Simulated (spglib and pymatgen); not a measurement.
# SiH$_{7}$N$_{2}$F$_{5}$: a form to analyse

SiH7N2F5: monoclinic, a = 6.3116 Å, b = 7.2594 Å, c = 8.8040 Å, α = 90.00°, β = 134.21°, γ = 90.00°.

**Question.** Compute d for (0 -1 3) and (121) and their interplanar angle.

**Answer.** d(0 -1 3) = 2.020 Å, d(121) = 2.243 Å, angle between normals 59.9°; both lie in the zone [-7 3 1].

**Question.** Compute d for (-2 3 3) and (302) and their interplanar angle.

**Answer.** d(-2 3 3) = 1.828 Å, d(302) = 1.095 Å, angle between normals 92.3°; both lie in the zone [6 13 -9].

**Question.** Give the spacings of the planes (-2 1 3) and (-2 -1 3) and the angle between them.

**Answer.** d(-2 1 3) = 2.605 Å, d(-2 -1 3) = 2.605 Å, angle between normals 42.1°; both lie in the zone [302].

The structure is the DFT-relaxed one (GGA, GGA+U or r2SCAN) of Materials Project entry mp-1219374. (spglib and pymatgen; tolerance 0.01 Å.)
